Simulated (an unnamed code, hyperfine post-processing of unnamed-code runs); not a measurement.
# Li3CrP2O8: working out a paramagnetic 7Li shift

A spin-polarised calculation (DFT, PBEsol+U, plane-wave PAW, default files (PAW set soft_2), collinear spin, scalar-relativistic; the unnamed code) with all Cr moments parallel (S = 1.5 each) puts a spin density ρ↑ − ρ↓ of 0.004176 e/Å³, counted along the moments, at one Li nucleus (3 Cr through links of 105° (1) and 115° (2)). Take g = 2, spin-only moments and Θ = 0 K (a pure Curie law); γ/2π of 7Li is 16.5483 MHz/T.

**Task.** Find the contact field, the hyperfine constant and the contact shift at 320 K and 400 K, supposing that the crystal is a paramagnet with these local moments at both.

1. A spin density ρ_s carries a moment density μB ρ_s, and the contact field is B_c = (2μ₀/3) μB ρ_s. For 1 e/Å³ that is 7.769 T, so B_c = 0.03244 T.

2. With H = A S·I summed over the ions, A = γB_c/(2πS) = 16.5483 × 0.03244 / 1.5 = 0.358 MHz.

3. In a field B0 the paramagnet reaches only a fraction of saturation, M/M_sat = g μB (S + 1) B0 / [3 k_B (T − Θ)]. At 320 K this is 3.4985e-03 per tesla, or 1.64 % at 4.7 T.

4. The shift is that fraction of B_c over B0, so B0 drops out: δ = 0.03244 × 3.4985e-03 × 10⁶ = 113 ppm at 320 K.

5. At 400 K it scales by (320 − Θ)/(400 − Θ) = 0.800, to 91 ppm.

6. The sign says that the spin at the nucleus is parallel to the Cr moments, as where half-filled orbitals delocalise onto the site. Over this level and the 2 others of the session's ladder with the same moment and an open gap (any hybrids aside), the field runs from 0.0309 to 0.0324 T. Orbital and pseudocontact parts are not included.

Wall times in the study that this comes from, which may hold more runs than are used here (unnamed code, Li3CrP2O8, 28 atoms), all on 4 threads of Intel Xeon Platinum 8488C (Sapphire Rapids), shared host:

| run | level | k-mesh | cutoff | runs | wall time |
| --- | --- | --- | --- | --- | --- |
| relaxation of atoms and fields at the nuclei | PBEsol+U, spin-polarised | 4×4×3 | 420 eV | 1 | 68 s |
| SCF and fields at the nuclei | PBEsol+U, spin-polarised | 4×5×3 | 420 eV | 3 | 26 to 45 s each |
| SCF and fields at the nuclei | r2SCAN+U, spin-polarised | 4×5×3 | 500 eV | 1 | 54 s |
| SCF and fields at the nuclei (altered settings) | PBEsol+U, spin-polarised | 4×5×3 | 420 eV | 1 | 51 s |

[Hosts, paths, dates, database ids (printed as entryN), source tags and the programs' standing remarks are cut or masked in the printed files.]
